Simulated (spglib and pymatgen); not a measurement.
```cif
data_H20Cl24O8Sb4
_chemical_formula_sum 'Sb4 H20 Cl24 O8'
_space_group_name_H-M_alt 'C2/c'
_space_group_IT_number 15
_space_group_name_Hall '-C 2yc'
_cell_length_a 12.16737
_cell_length_b 7.23773
_cell_length_c 13.56447
_cell_angle_alpha 90.000
_cell_angle_beta 114.094
_cell_angle_gamma 90.000
loop_
_atom_site_label
_atom_site_type_symbol
_atom_site_symmetry_multiplicity
_atom_site_Wyckoff_symbol
_atom_site_fract_x
_atom_site_fract_y
_atom_site_fract_z
_atom_site_occupancy
Sb1 Sb 4 d 0.25000 0.25000 0.50000 1
H1 H 4 e 0.00000 0.71840 0.25000 1
H2 H 8 f 0.08720 0.21820 0.66690 1
H3 H 8 f 0.44900 0.22130 0.10080 1
Cl1 Cl 8 f 0.21910 0.45360 0.06760 1
Cl2 Cl 8 f 0.25420 0.40300 0.34120 1
Cl3 Cl 8 f 0.03700 0.20920 0.40760 1
O1 O 8 f 0.01960 0.70710 0.16950 1
```

**Question.** Which lines does a powder of this crystal give with Cu Kα radiation (λ = 1.54184 Å)?

**Answer.** Simulated powder pattern, Cu Kα, λ = 1.54184 Å (kinematic, ideal powder, no thermal factors, no anomalous dispersion; the 30 strongest lines at most, above 1 %, up to 2θ = 90°):

```
2θ (°)  I/Imax (%)             hkl
------  ----------  --------------
14.31           57           (002)
14.77          100        (-1 1 1)
15.96           50           (200)
16.53           30        (-2 0 2)
17.66           62           (111)
23.21           32        (-1 1 3)
24.60           14           (020)
25.31          9.9        (-3 1 1)
25.55           11           (202)
26.64           11        (-2 0 4)
28.57          9.5           (022)
28.71           18        (-2 2 1)
29.32           14        (-1 1 4)
29.78           14        (-2 2 2)
32.24           37           (400)
35.99           17        (-1 1 5)
36.57           31        (-2 2 4)
36.62           11        (-3 1 5)
38.24          9.2        (-1 3 1)
39.53          8.4           (131)
40.18           14        (-5 1 1)
40.68          8.2           (402)
40.77          7.3           (313)
42.48           18        (-1 3 3)
46.10          9.7           (511)
48.78           13        (-3 1 7)
51.97          7.6        (-6 2 2)
52.58           12        (-6 2 4)
53.77          9.9  (315)+(-5 3 3)
54.84           11           (333)
```

The structure is the DFT-relaxed one (GGA, GGA+U or r2SCAN) of Materials Project entry mp-1192718. Worked out with spglib and pymatgen to 0.01 Å.
